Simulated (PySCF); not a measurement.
Gas-phase reaction: 2 B2O + 6 OH → 4 HBO2 + H2

Energies from PySCF (xtb for GFN2), thermal terms from the rigid-rotor harmonic-oscillator model, ideal gas at 1 bar. The comparison is the NASA 1993 polynomial table, which mixes measured and estimated data. After a fit of one offset per element over all species, the range-separated, M06-2X, PBE0/def2-QZVP and CCSD(T)/def2-TZVPP enthalpies, where run, lie to one side of the table for B2O (+77 kJ/mol): a fault of the table's entry, another state or a shared error of the levels is possible; this was not checked at source. S°(298 K) at PBE0/def2-TZVP differs from the NASA 1993 table for B2O (+19 J/mol/K); whether the harmonic model or the table's entry is off was not settled. † marks an energy on the PBE0/def2-TZVP geometry and frequencies; other levels use their own. MP2 and CCSD(T) freeze the core. Open shells (unrestricted): OH (multiplicity 2, electronic degeneracy 4); the rest are closed-shell singlets. GFN2 has no spin-polarisation term. Spin-orbit splitting is ignored; it lowers the true energy and changes the entropy of OH. For this reaction the table lies outside the span of B3LYP, CCSD(T), M06-2X, MP2, PBE0, r2SCAN, ωB97M-V, ωB97X-V in their largest bases here; which side is off was not settled. MP2 isn't extrapolated to the basis-set limit; its ΔH°(298 K) is -3001.3 kJ in def2-SVP and -2958.8 kJ in def2-TZVPP. CCSD(T) isn't extrapolated to the basis-set limit; its ΔH°(298 K) is -2738.6 kJ in def2-SVP and -2687.5 kJ in def2-TZVPP. The harmonic model lacks anharmonicity and excited electronic states, which grow with temperature; levels with a mode under 35 cm⁻¹ are left out. Strong static correlation: B2O. Soft modes under 120 cm⁻¹ make the harmonic entropy rough for B2O. The table's entry may be an old estimate for B2O, OH, HBO2 (not checked at source).

log10 K (1 bar standard state):

```csv
T (K),table,CCSD(T)/def2-SVP†,CCSD(T)/def2-TZVPP†,GFN2-xTB,M06-2X/def2-TZVP†,MP2/def2-TZVPP†
1000,114.2,116.4,113.7,172.0,120.1,127.9
1400,74.2,75.4,73.5,116.1,78.0,83.6
1800,52.0,52.7,51.2,85.1,54.7,59.1
2000,44.3,44.7,43.4,74.2,46.6,50.5
2500,30.4,30.5,29.4,54.7,31.9,35.1
```
Ten kJ in ΔG° is worth 0.52 decades in K at 1000 K and 0.21 at 2500 K.
